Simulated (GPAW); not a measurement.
# Band edges of 8 assorted monolayers below the vacuum level

Where do the band edges of these layers lie against the vacuum, how would they line up in contact, and how far do functional and basis move them?

Set-up. GPAW 26.7.0 with PAW setups. Cells and atoms relaxed with plane waves and PBE; single points at that geometry with a dipole layer: plane waves (PBE, LDA) and dzp orbitals (PBE). IE and EA are the highest filled and lowest empty Kohn-Sham levels on the mesh below the vacuum level of the upper face; the step is the upper less the lower vacuum level.

What came out:

| layer | a (Å) | IE | EA | IE LDA | EA LDA | IE dzp | step |
| --- | --- | --- | --- | --- | --- | --- | --- |
| YCl3 | 6.958 | 8.39 | 3.25 | 8.55 | 3.61 | 8.30 | 0.00 |
| BiCl3 | 7.129 | 7.79 | 4.44 | 7.99 | 4.80 | 7.49 | 0.00 |
| TiGe2N4 | 3.022 | 7.03 | 5.68 | 7.37 | 6.14 | 6.98 | 0.00 |
| YI3 | 7.708 | 6.63 | 3.48 | 6.82 | 3.80 | 6.42 | +0.01 |
| alpha-In2Te3 ferroelectric layer | 4.389 | 5.54 | 4.90 | 5.73 | 5.21 | 5.35 | +0.85 |
| Bi2Te2Se quintuple layer | 4.335 | 5.50 | 4.61 | 5.73 | 4.94 | 5.32 | 0.00 |
| Al2SeTe | 3.950 | 5.50 | 3.77 | 5.73 | 4.08 | 5.36 | +0.18 |
| Al2Te2 | 4.113 | 5.37 | 3.50 | 5.59 | 3.80 | 5.06 | −0.01 |

**Answer.** The ionisation energy runs from 8.39 eV (YCl3) to 5.37 eV (Al2Te2), and the gap on the mesh, IE − EA, from 0.64 eV (alpha-In2Te3 ferroelectric layer) to 5.14 eV (YCl3). LDA changes IE by +0.16 to +0.34 eV and the gap by −0.20 to −0.08 eV; the orbital basis changes IE by −0.31 to −0.05 eV. By Anderson's rule, YCl3 beside Al2Te2 has a valence offset of 8.39 − 5.37 = 3.02 eV and a conduction offset of 3.25 − 3.50 = −0.25 eV, a straddling (type I) line-up, though by a margin inside the error of semilocal gaps. alpha-In2Te3 ferroelectric layer and Al2SeTe have unlike faces, so from the lower face the PBE values of IE and EA equal the listed ones less the step.

Caveats: Energies are in eV, PBE unless marked. Semilocal gaps are too small, edges off the mesh are missed, and spin-orbit coupling is left out; stability of the layers wasn't tested. Anderson's rule ignores the charge that moves at a real contact. Layers with unlike faces were relaxed with their cell in a fully periodic cell without the dipole layer, so their atoms felt a small spurious field.

Wall times in the study that this comes from, which may hold more runs than are used here (GPAW), on shared hosts:

| run | level | formula | atoms | k-mesh | cutoff | basis | hardware | runs | wall time |
| --- | --- | --- | --- | --- | --- | --- | --- | --- | --- |
| relaxation | PBE | various | 4 to 8 | 6×6 to 9×9 | 600 eV | – | 1 thread of Arm Neoverse V1 | 4 | 9.8 to 83 min each |
| whole script | PBE | various | 4 to 8 | 6×6 to 9×9 | various | various | 1 thread of Arm Neoverse V1 | 8 | 24 s to 3.2 min each |
| whole script | LDA | various | 4 to 8 | 6×6 to 9×9 | 400 eV | – | 1 thread of Arm Neoverse V1 | 4 | 22 s to 3.1 min each |
| relaxation | PBE | TiGe2N4 | 7 | 12×12 | 600 eV | – | 1 thread of Intel Xeon Platinum 8375C at 2.90GHz (Ice Lake) | 1 | 12 min |
| whole script | PBE | TiGe2N4 | 7 | 12×12 | various | various | 1 thread of Intel Xeon Platinum 8375C at 2.90GHz (Ice Lake) | 2 | 53 s to 5.8 min each |
| whole script | LDA | TiGe2N4 | 7 | 12×12 | 500 eV | – | 1 thread of Intel Xeon Platinum 8375C at 2.90GHz (Ice Lake) | 1 | 50 s |
| relaxation | PBE | In2Te3 | 5 | 9×9 | 600 eV | – | 1 thread of Arm Neoverse V2 | 1 | 13 min |
| whole script | PBE | In2Te3 | 5 | 9×9 | various | various | 1 thread of Arm Neoverse V2 | 2 | 64 to 74 s each |
| whole script | LDA | In2Te3 | 5 | 9×9 | 400 eV | – | 1 thread of Arm Neoverse V2 | 1 | 75 s |
| relaxation | PBE | Bi2Te2Se | 5 | 9×9 | 600 eV | – | 1 thread of Intel Xeon Gold 6455B (Sapphire Rapids) | 1 | 5 min |
| whole script | PBE | Bi2Te2Se | 5 | 9×9 | various | various | 1 thread of Intel Xeon Gold 6455B (Sapphire Rapids) | 2 | 25 to 33 s each |
| whole script | LDA | Bi2Te2Se | 5 | 9×9 | 400 eV | – | 1 thread of Intel Xeon Gold 6455B (Sapphire Rapids) | 1 | 24 s |
| relaxation | PBE | Al2TeSe | 4 | 9×9 | 600 eV | – | 1 thread of Intel Xeon 6975P-C (Granite Rapids) | 1 | 5.2 min |
| whole script | PBE | Al2TeSe | 4 | 9×9 | various | various | 1 thread of Intel Xeon 6975P-C (Granite Rapids) | 2 | 15 to 68 s each |
| whole script | LDA | Al2TeSe | 4 | 9×9 | 400 eV | – | 1 thread of Intel Xeon 6975P-C (Granite Rapids) | 1 | 14 s |
